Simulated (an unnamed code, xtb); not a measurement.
Isomers of C2H2Cl2: 1 is Cl/C=C\Cl, 2 is ClC(=C)Cl; one conformer of each (the lowest of an xTB search), B3LYP-D3(BJ)/def2-TZVP minima.
Isomer 1 (charge 0, multiplicity 1, Z-matrix in Å and degrees):
```
C
C 1 1.3247
H 2 1.0801 1 120.58
H 1 1.0801 2 120.58 3 0.00
Cl 1 1.7206 4 114.38 2 180.00
Cl 2 1.7206 3 114.38 1 -180.00
```
Isomer 2 (charge 0, multiplicity 1):
```xyz
6

C     -0.5891    -0.2309     0.4766
C      0.3943     0.1545    -0.3190
Cl     1.0340    -0.8492    -1.5766
Cl     1.1523     1.7062    -0.1922
H     -0.9579     0.4276     1.2487
H     -1.0336    -1.2082     0.3625
```

No zero-point or thermal terms.

Correlated levels freeze the cores. CBS: X⁻³ extrapolation of the correlation energy, Hartree–Fock from the larger set.

The values were computed with the unnamed code (Gaussian orbitals); xtb for the GFN methods. Each number belongs to the level named beside it.

Question: Predict the electronic energy of isomer 2 less that of isomer 1 from GFN1-xTB.

Answer: -12 kJ/mol

The unnamed code is an electronic-structure program.
